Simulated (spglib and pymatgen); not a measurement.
```cif
data_Cl48Lu8Rb24
_chemical_formula_sum 'Rb24 Lu8 Cl48'
_space_group_name_H-M_alt 'C2/c'
_space_group_IT_number 15
_space_group_name_Hall '-C 2yc'
_cell_length_a 25.68140
_cell_length_b 7.86125
_cell_length_c 12.68390
_cell_angle_alpha 90.000
_cell_angle_beta 99.540
_cell_angle_gamma 90.000
loop_
_atom_site_label
_atom_site_type_symbol
_atom_site_symmetry_multiplicity
_atom_site_Wyckoff_symbol
_atom_site_fract_x
_atom_site_fract_y
_atom_site_fract_z
_atom_site_occupancy
Rb1 Rb 8 f 0.44840 0.25750 0.06400 1
Rb2 Rb 8 f 0.34600 0.18260 0.35480 1
Rb3 Rb 8 f 0.16230 0.18450 0.30170 1
Lu1 Lu 4 e 0.00000 0.21050 0.25000 1
Lu2 Lu 4 c 0.25000 0.25000 0.00000 1
Cl1 Cl 8 f 0.32730 0.05140 0.07720 1
Cl2 Cl 8 f 0.05890 0.43540 0.18110 1
Cl3 Cl 8 f 0.17890 0.03630 0.03310 1
Cl4 Cl 8 f 0.05920 0.03330 0.69860 1
Cl5 Cl 8 f 0.05650 0.21660 0.43550 1
Cl6 Cl 8 f 0.24990 0.38270 0.18680 1
```

How many optical modes are there at Γ, of which symmetry, and which show in IR and Raman spectra?

Point group 2/m, 40 atoms in the primitive cell, 120 modes. Γ = 28Ag + 29Bg + 31Au + 32Bu. Acoustic: Au + 2Bu. IR active: 30Au + 30Bu. Raman active: 28Ag + 29Bg. Silent: none. (Labels as in phonopy's character tables, standard setting.)

Coordinates from mp-1209449 of the Materials Project (computed, not measured). Worked out with spglib and pymatgen to 0.01 Å.
